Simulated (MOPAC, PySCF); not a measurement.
C5H8, SMILES `CCC1=CC1` (C–C–C–C torsion 0°), neutral singlet in the gas phase. 

Z-matrix (Å, degrees):
```
C
C 1 1.2893
H 2 1.0750 1 150.29
C 1 1.4740 2 151.12 3 -0.03
H 4 1.0958 1 108.40 2 -123.19
H 4 1.0958 5 105.14 1 115.76
C 1 1.5042 2 64.72 3 179.97
H 7 1.0904 1 119.63 2 105.86
H 7 1.0904 8 113.46 1 -150.12
C 4 1.5273 5 110.54 6 119.32
H 10 1.0910 4 110.97 5 -57.99
H 10 1.0911 11 108.18 4 -121.75
H 10 1.0911 11 108.18 12 -116.50
```
Charge 0, spin multiplicity 1.

All levels are single points at this geometry (B3LYP-D3(BJ)/def2-TZVP); Pople sets use spherical d functions. Orbital energies aren't observables, and empty levels follow the basis.

M06-2X/6-31G* in PySCF gives HOMO (eV) = -7.88.

**Question.** Estimate the HOMO (eV) from each of these levels: B3LYP-D3(BJ)/def2-TZVP in PySCF; B3LYP/3-21G in PySCF; B3LYP/6-311+G** in PySCF; B3LYP/6-31G* in PySCF; BP86/6-31G* in PySCF; SVWN5/6-31G* in PySCF; HF/3-21G in PySCF; AM1 in MOPAC.

**Answer.** 
| level | HOMO (eV) |
|---|---|
| B3LYP-D3(BJ)/def2-TZVP in PySCF | -6.62 |
| B3LYP/3-21G in PySCF | -6.45 |
| B3LYP/6-311+G** in PySCF | -6.64 |
| B3LYP/6-31G* in PySCF | -6.36 |
| BP86/6-31G* in PySCF | -5.51 |
| SVWN5/6-31G* in PySCF | -5.49 |
| HF/3-21G in PySCF | -9.25 |
| AM1 in MOPAC | -9.64 |
